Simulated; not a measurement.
A self-consistent single point of MgSnP2 (I-42d, 8 atoms in the cell) with the unnamed code.

Level of theory: PBE0, default PAW files made with PBE (plane waves; the unnamed code).

```yaml
crystal:
  lattice:
    - [-2.95674, 2.95674, 5.75639]
    - [2.95674, -2.95674, 5.75639]
    - [2.95674, 2.95674, -5.75639]
  atoms:
    - { symbol: Mg, position: [0.25000, 0.75000, 0.50000] }
    - { symbol: Mg, position: [0.50000, 0.50000, 0.00000] }
    - { symbol: Sn, position: [0.75000, 0.25000, 0.50000] }
    - { symbol: Sn, position: [0.00000, 0.00000, 0.00000] }
    - { symbol: P, position: [0.12056, 0.12500, 0.49556] }
    - { symbol: P, position: [0.87500, 0.37056, 0.99556] }
    - { symbol: P, position: [0.62944, 0.62500, 0.50444] }
    - { symbol: P, position: [0.37500, 0.87944, 0.00444] }
```

Reference input (self-consistent single point, DFT, PBE0, plane waves, default PAW files made with PBE): basis.ecutwfc = 420 eV; kpoints.mp_grid.grid = 3 3 3; hamiltonian.xc = pbe0; hamiltonian.pseudopotentials = {kind: paw} (the program's default PAW files); scf.occupations.method = fixed. This run's input differs from it in these lines:

Input for the unnamed code:
```diff
@@ -15,3 +15,3 @@
 basis:
-  ecutwfc: 420.0
+  ecutwfc: 250.0
 kpoints:
```

Output (repeated stretches shortened):

```
   [... inner SCF lines left out ...]
SCF 1 stopped early in 4 iterations: F = -18919.245635 eV  dr2 = 1.19e-4
Functional: x = 0.75 pbe(κ = 0.804, μ = 0.2195149727645171) + 0.25 exact, c = pbe(β = 0.06672455060314922)
Exchange kernel: α = 0.2500, full range, Wigner–Seitz truncation, v(0) = 10685.7748 eV·Å³, q-mesh 3×3×3, nearest image of the exchange supercell L = 17.74 Å, …
SCF 2 stopped early in 6 iterations: F = -18929.914071 eV  dr2 = 1.05e-5
hybrid outer 1: dexx = +3.150e-2 eV, tail = 1.16e-4 eV
Exchange kernel: α = 0.2500, full range, Wigner–Seitz truncation, v(0) = 10685.7748 eV·Å³, q-mesh 3×3×3, nearest image of the exchange supercell L = 17.74 Å, …
SCF 3 converged in 5 iterations: F = -18929.914408 eV  dr2 = 2.92e-9
hybrid outer 2: dexx = +4.796e-6 eV, tail = 6.23e-8 eV, Δε = 2.70e-3 eV (about 8.71e-5 eV left of the loop's levels), ΔF = 2.38e-3 eV/Å (tail 6.88e-4)
hybrid SCF converged: 2 outer / 11 inner (+4 warm-up), last move |dexx| = 4.80e-6 eV, tail = 6.23e-8 eV
Stability not checked (fock_operator)
Free energy (F): -18929.914408 eV
Frozen-core exchange: fock
Internal energy: -18929.914408 eV  (E = F + TS)
E sigma→0 (E₀):  -18929.914408 eV
Fermi energy:    4.736675 eV
--- Forces (eV/Å), atoms counted from 1 ---
  atom   1  Mg    -0.00000000    -0.00000000     0.00000000
  atom   2  Mg    -0.00000000     0.00000000     0.00000000
  atom   3  Sn     0.00000000     0.00000000     0.00000000
  atom   4  Sn     0.00000000    -0.00000000     0.00000000
   [... lines left out ...]
  atom   8  P      0.06719676    -0.00000000     0.00000000
--- Stress (GPa, compression-positive) ---
       -0.682056       0.000000       0.000000
        0.000000      -0.682056       0.000000
        0.000000       0.000000      -0.693455
  P = ⅓ Tr σ = -0.6859 GPa (-6.859 kbar)
  The stress holds the Pulay correction. Without it, at fixed plane waves, as pw.x and ABINIT print it: P = -12.0681 GPa
```

The run converged, with 15 iterations in all over 3 SCF loops. Against the reference run the free energy goes up by 260 meV/atom, the pressure goes from -0.79 to -0.69 GPa, the largest force hardly changes (0.065 to 0.067 eV/Å) and the gap on the mesh goes from 2.716 to 2.769 eV.

The starting cell comes from a database of computed structures (which also holds hypothetical and non-ambient phases and stackings), without a prior relaxation at this level. Its lattice was rescaled by a random factor within 2.5 % of one. The unnamed code's pressure includes its estimate of the finite-basis (Pulay) stress. Without the estimate this run gives -12.07 GPa. The cutoff lies below the one recommended for these files.

Cost on one core of a shared machine: roughly 50 s.
